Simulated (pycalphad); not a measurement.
An equivalent pycalphad script:

```python
from pycalphad import Database, equilibrium, calculate, variables as v
import numpy as np
db = Database('COST507.tdb')
comps = ['MG', 'CU', 'ZN', 'VA']
phases = ['BCC_B2', 'CUMG2', 'CUZN_GAMMA', 'FCC_A1', 'HCP_A3', 'HCP_ZN', 'LAVES_C14', 'LAVES_C15', 'LAVES_C36', 'LIQUID', 'MG2ZN11', 'MG2ZN3', 'MG7ZN3', 'MGZN', 'MGZN2']
eq = equilibrium(db, comps, phases, {v.X('CU'): 0.0054, v.X('ZN'): 0.0202, v.T: np.arange(1050, 349, -25), v.P: 101325, v.N: 1}, output=['HM', 'SM'])
```

Computed with pycalphad from the COST 507 light-alloy database (1999), at 1 atm. These are 1990s assessments: newer ones move some temperatures and phases. Phase fractions are per mole of atoms. Diffusion is slow at the low end, where real alloys seldom reach equilibrium.

Results at three of the temperatures:

```
T = 925.00 K, P = 101325 Pa, N = 1 mol of atoms
G = -43089 J/mol, H = 25706 J/mol, S = 74.37 J/(mol K)  (SER reference)
chemical potentials (J/mol): Mg -41716, Cu -101857, Zn -93596
phase             fraction      x(Mg)      x(Cu)      x(Zn)
LIQUID              1.0000     0.9744     0.0054     0.0202
```

```
T = 675.00 K, P = 101325 Pa, N = 1 mol of atoms
G = -27433 J/mol, H = 9813 J/mol, S = 55.18 J/(mol K)  (SER reference)
chemical potentials (J/mol): Mg -26692, Cu -61128, Zn -54143
phase             fraction      x(Mg)      x(Cu)      x(Zn)
HCP_A3              0.9796     0.9877   5.71e-05     0.0122
LAVES_C15           0.0204     0.3359     0.2619     0.4022
```

```
T = 625.00 K, P = 101325 Pa, N = 1 mol of atoms
G = -24729 J/mol, H = 8359 J/mol, S = 52.94 J/(mol K)  (SER reference)
chemical potentials (J/mol): Mg -24011, Cu -59648, Zn -50023
phase             fraction      x(Mg)      x(Cu)      x(Zn)
HCP_A3              0.9783     0.9886   2.01e-05     0.0114
LAVES_C15           0.0217     0.3349     0.2476     0.4176
```

Changes of the phase set, refined by bisection:

```csv
T (K),phases above,phases below
902.6,LIQUID,HCP_A3 + LIQUID
719.7,HCP_A3 + LIQUID,HCP_A3 + LAVES_C15 + LIQUID
716.9,HCP_A3 + LAVES_C15 + LIQUID,HCP_A3 + LAVES_C15
525.2,HCP_A3 + LAVES_C15,HCP_A3 + LAVES_C15 + LAVES_C36
438.2,HCP_A3 + LAVES_C15 + LAVES_C36,HCP_A3 + LAVES_C36
```

Database names, with the compositions (at.%) that they take in these runs: LAVES_C15: Zn 39-45 Mg 33 Cu 22-27; LAVES_C36: Zn 50-52 Mg 33 Cu 15-17. HCP_A3 is hcp.
